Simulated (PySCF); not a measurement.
Gas-phase reaction: 3 SiCl + 5 F = SiCl3F + 2 SiF2

Energies from PySCF, thermal terms from the rigid-rotor harmonic-oscillator model, ideal gas at 1 bar. † marks an energy on the PBE0/def2-TZVP geometry and frequencies; other levels use their own. MP2 and CCSD(T) freeze the core. 6-31G* has spherical d functions here. Open shells (unrestricted): SiCl (multiplicity 2, electronic degeneracy 4), F (multiplicity 2, electronic degeneracy 6); the rest are closed-shell singlets. Spin-orbit splitting is ignored; it lowers the true energy and changes the entropy of SiCl, F. B3LYP is the form with VWN-RPA correlation. MP2 isn't extrapolated to the basis-set limit; its ΔH°(298 K) is -2878.9 kJ in def2-SVP and -3093.9 kJ in def2-TZVPP. CCSD(T) isn't extrapolated to the basis-set limit; its ΔH°(298 K) is -2705.7 kJ in def2-SVP and -2908.0 kJ in def2-TZVPP. The harmonic model lacks anharmonicity and excited electronic states, which grow with temperature; levels with a mode under 35 cm⁻¹ are left out.

| level | ΔE electronic, kJ | ΔH°(298 K), kJ | ΔS°(298 K), J/K | ΔG°(1600 K), kJ |
|---|---|---|---|---|
| B3LYP/6-31G* | -2856 | -2836 | -674 | -1742 |
| B3LYP/def2-TZVP† | -2904 | -2884 | -673 | -1792 |
| BLYP/def2-TZVP† | -2926 | -2905 | -673 | -1813 |
| CCSD(T)/def2-TZVPP† | -2928 | -2908 | -673 | -1816 |
| HF/6-31G* | -2134 | -2111 | -680 | -1004 |
| HF/def2-TZVP† | -2216 | -2196 | -673 | -1103 |
| MP2/def2-SVP† | -2899 | -2879 | -673 | -1787 |
| PBE/def2-SVP | -2951 | -2932 | -669 | -1848 |
| PBE0/def2-QZVP† | -2912 | -2892 | -673 | -1800 |
| PBE0/def2-TZVP | -2898 | -2878 | -673 | -1786 |
| ωB97M-V/def2-TZVP† | -3007 | -2987 | -673 | -1894 |
ΔH° is lowest at ωB97M-V/def2-TZVP† and highest at HF/6-31G*. No reference value is set beside these.
